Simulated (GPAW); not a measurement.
## 2H-HfCl2 monolayer: simulated STM images

What would a tunnelling microscope show on 2H-HfCl2 monolayer?

Program: GPAW 26.7.0. Level of theory: GPAW, PAW setups; layer in a repeated cell with vacuum, relaxation of atoms and in-plane cell, in the first sound run; inputs show where later runs differ. Results are calculated unless marked as measured.

## Step 1: The structure

The cell holds 3 atoms: 2 Cl and 1 Hf. Cell: a = 3.561 Å, b = 3.561 Å, c = 19.509 Å, α = 90.0°, β = 90.0°, γ = 120.0°. Vacuum lies along c.

## Step 2: Relaxation

The atoms are relaxed first, since the surface dipole, and with it the work function, follows the positions of the outer layers.

Input file run.py:

```python
import json
import numpy as np
from ase import Atoms
from ase.filters import FrechetCellFilter
from ase.optimize import BFGS
from gpaw import GPAW, PW

slab = Atoms(
    ['Cl', 'Hf', 'Cl'],
    positions=[
        [-0.00000, 2.05577, 8.00000],
        [0.00000, 0.00000, 9.75423],
        [-0.00000, 2.05577, 11.50845]],
    cell=[[3.5607, 0.0, 0.0], [-1.78035, 3.08366, 0.0], [0.0, 0.0, 19.5085]],
    pbc=[True, True, True])

slab.calc = GPAW(mode=PW(600), xc='PBE', kpts={'size': (9, 9, 1), 'gamma': True},
                 occupations={'name': 'fermi-dirac', 'width': 0.05}, nbands='160%',
                 convergence={'density': 1e-05}, maxiter=200,
                 symmetry={'tolerance': 1e-3}, txt='slab.txt')
result = {}
# The in-plane cell is free; stress needs a cell that repeats along all three vectors
path = []
opt = BFGS(FrechetCellFilter(slab, mask=[1, 1, 0, 0, 0, 1]), maxstep=0.2)
opt.attach(lambda: path.append((slab.get_potential_energy(), slab.positions.tolist(), slab.get_forces().tolist())))
result['relaxed'] = bool(opt.run(fmax=0.02, steps=45))
result['path'] = path
result['cell'] = slab.cell.tolist()
print('in-plane lattice', slab.cell.cellpar().round(4)[[0, 1, 5]])
energy = slab.get_potential_energy()
fermi = slab.calc.get_fermi_level()
v = slab.calc.get_electrostatic_potential().mean((0, 1)) - fermi
n = slab.calc.get_pseudo_density().mean((0, 1))
L = slab.cell[2, 2]
z = np.arange(len(v)) * L / len(v)
low, high = slab.positions[:, 2].min(), slab.positions[:, 2].max()
below, above = np.interp([low - 5.8, high + 5.8], z, v)
slopes = [np.interp(x, z, np.gradient(v, z)) for x in (low - 5.8, high + 5.8)]
eps = np.array([[slab.calc.get_eigenvalues(k, s) for k in range(len(slab.calc.get_ibz_k_points()))]
                for s in range(slab.calc.get_number_of_spins())]) - fermi
top, bottom = eps[eps < 0].max(), eps[eps > 0].min()
dipole = slab.get_dipole_moment()[2]
print(f'energy {energy:.4f} eV, Fermi level {fermi:.4f} eV, dipole {dipole:.5f} e A')
print(f'potential 5.8 A off the faces, from the Fermi level: lower {below:.4f} eV, upper {above:.4f} eV')
print(f'slope of the potential there: lower {slopes[0]:.5f}, upper {slopes[1]:.5f} eV/A')
print(f'nearest levels on the mesh: {top:.4f} and {bottom:.4f} eV')
print('magnetic moment', round(slab.get_magnetic_moment(), 3))
result.update(energy=energy, fermi=fermi, dipole=dipole, below=below, above=above, slopes=slopes, edges=[top, bottom],
              z=z.tolist(), v=v.tolist(), n=n.tolist(), positions=slab.positions.tolist(),
              forces=slab.get_forces(apply_constraint=False).tolist(), moments=slab.get_magnetic_moments().tolist())
json.dump(result, open('result.json', 'w'))
```

Launch:

```console
$ OMP_NUM_THREADS=1 OPENBLAS_NUM_THREADS=1 python run.py
```

Output:

```text
Step          Energy          fmax
BFGS:    0      -15.385673        1.544245
BFGS:    1      -15.463991        1.368151
BFGS:    2      -15.670506        0.531926
BFGS:    3      -15.688398        0.189694
BFGS:    4      -15.690459        0.204588
BFGS:    5      -15.697831        0.173566
BFGS:    6      -15.700496        0.086957
BFGS:    7      -15.701394        0.019110
in-plane lattice [  3.3459   3.3459 120.    ]
energy -15.7014 eV, Fermi level 0.5684 eV, dipole -0.00058 e A
potential 5.8 A off the faces, from the Fermi level: lower 3.2560 eV, upper 3.2582 eV
slope of the potential there: lower -0.00050, upper -0.00049 eV/A
nearest levels on the mesh: -0.4693 and 0.5282 eV
magnetic moment 0.0
```

The job ended after 2.7 min (1 thread of Intel Xeon at 2.60GHz (Ice Lake), shared host; peak memory 0.3 GiB).

Numbers from this step:

```yaml
dipole_along_the_normal: -5.80e-4 e·Å
levels_nearest_the_fermi_level_on_the_mesh: -0.4693, 0.5282 eV from the Fermi level
```

Electrostatic potential energy of an electron (without an applied field's), less the Fermi level, planar mean against z:

z (Å), electrostatic potential energy of an electron (without an applied field's), less the Fermi level, planar mean (eV) and a bar from the least value:
```
      0.0        3.3 ##############################
      0.5        3.3 ##############################
      1.0        3.3 ##############################
      1.5        3.3 ##############################
      2.0        3.3 ##############################
      2.5        3.3 ##############################
      3.0        3.3 ##############################
      3.5        3.3 ##############################
      4.0        3.3 ##############################
      4.5        3.3 ##############################
      5.0        3.3 ##############################
      5.5        3.2 ##############################
      6.0        3.2 ##############################
      6.5        3.0 ##############################
      7.0        1.8 ############################
      7.5       -4.4 ####################
      8.0      -18.6 
      8.5       -8.1 ###############
      9.0       -7.2 ################
      9.5      -18.4 
     10.0      -18.6 
     10.5       -7.4 ###############
     11.0       -7.9 ###############
     11.5      -18.7 
     12.0       -4.6 ###################
     12.5        1.8 ############################
     13.0        3.0 ##############################
     13.5        3.2 ##############################
     14.0        3.2 ##############################
     14.5        3.3 ##############################
     15.0        3.3 ##############################
     15.5        3.3 ##############################
     16.0        3.3 ##############################
     16.5        3.3 ##############################
     17.0        3.3 ##############################
     17.5        3.3 ##############################
     18.0        3.3 ##############################
     18.5        3.3 ##############################
     19.0        3.3 ##############################
```

Pseudo valence density, planar mean against z:

```
z (Å)  pseudo valence density, planar mean (e/Å³)
 0.00                                           0
 0.52                                           0
 1.05                                           0
 1.57                                           0
 2.09                                           0
 2.61                                           0
 3.14                                           0
 3.66                                      3.1e-6
 4.18                                      1.2e-5
 4.70                                      5.2e-5
 5.23                                      2.4e-4
 5.75                                     0.00129
 6.27                                     0.00744
 6.79                                      0.0456
 7.32                                       0.243
 7.84                                       0.477
 8.36                                       0.524
 8.88                                       0.343
 9.41                                       0.727
 9.93                                       0.986
10.45                                       0.374
10.97                                       0.465
11.50                                       0.462
12.02                                       0.364
12.54                                      0.0826
13.06                                      0.0136
13.59                                     0.00230
14.11                                      4.2e-4
14.63                                      8.5e-5
15.15                                      1.9e-5
15.68                                      4.7e-6
16.20                                      1.3e-6
16.72                                           0
17.24                                           0
17.77                                           0
18.29                                           0
18.81                                           0
19.33                                           0
```

The relaxation lowered the energy of the cell by 0.316 eV (energies extrapolated to zero smearing; the optimiser's log prints free energies). The largest force left on a free atom is 0.013 eV/Å.

[end of part 1 of 2]

[Logs are printed without paths, hosts, clocks, repeated set-up lines and the standing remarks that a program may print on its own settings, such as how far it seeks lower states.]

[Hosts, paths, dates, database ids (printed as entryN), source tags and the programs' standing remarks are cut or masked in the printed files.]
